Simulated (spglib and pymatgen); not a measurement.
A powder of CsPb2Cl5 is tetragonal.

Simulated powder pattern, Cu Kα, λ = 1.54184 Å (kinematic, ideal powder, no thermal factors, no anomalous dispersion; the 18 strongest lines at most, above 1 %, up to 2θ = 90°):

```tsv
2θ (°)	I/Imax (%)
11.80	74
19.42	38
23.73	28
24.85	49
25.13	54
30.34	100
31.01	13
34.78	48
38.88	52
42.42	12
42.55	24
46.30	14
48.91	24
49.56	23
55.66	16
60.79	12
61.12	18
64.26	13
```

Q: What lattice and cell parameters give these lines?

A: Centring I, a = b = 8.1559 Å, c = 14.9952 Å, α = β = γ = 90.00°. Lines: 11.80° (002), 19.42° (112), 23.73° (004), 24.85° (202), 25.13° (211), 30.34° (213), 31.01° (220), 34.78° (310), 38.88° (215), 42.42° (206), 42.55° (314), 46.30° (411), 48.91° (332), 49.56° (413), 55.66° (415), 60.79° (336), 61.12° (318), 64.26° (523). The structure behind the pattern has space group I4/mcm (No. 140); the lines alone need not fix it.

Structure: Materials Project mp-984872, relaxed with DFT. Analysis: spglib and pymatgen, 0.01 Å.
